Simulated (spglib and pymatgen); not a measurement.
Data:

```
Sr3Ca
1.0
    8.43815     0.00000     0.00000
   -4.21907     7.30765     0.00000
    0.00000     0.00000     6.89078
Sr Ca
6 2
Direct
  0.33710   0.16855   0.75000
  0.66290   0.83145   0.25000
  0.16855   0.33710   0.25000
  0.83145   0.66290   0.75000
  0.83145   0.16855   0.75000
  0.16855   0.83145   0.25000
  0.66667   0.33333   0.25000
  0.33333   0.66667   0.75000
```

Problem. Reduce this cell to its standard setting and name the space group.

Solution. Hexagonal, point group 6/mmm, Pearson symbol hP8; the primitive cell holds 8 atoms. Sites, in one of the equivalent choices of origin:

Space group P6₃/mmc (No. 194); a = b = 8.4381 Å, c = 6.8908 Å, α = β = 90.00°, γ = 120.00°

```
atom  site  symmetry       x       y       z
----  ----  --------  ------  ------  ------
Sr      6h       mm2  0.1686  0.3371  0.2500
Ca      2d      -6m2  0.6667  0.3333  0.2500
```

The structure is the DFT-relaxed one (GGA, GGA+U or r2SCAN) of Materials Project entry mp-1187116. (spglib and pymatgen; tolerance 0.01 Å.)
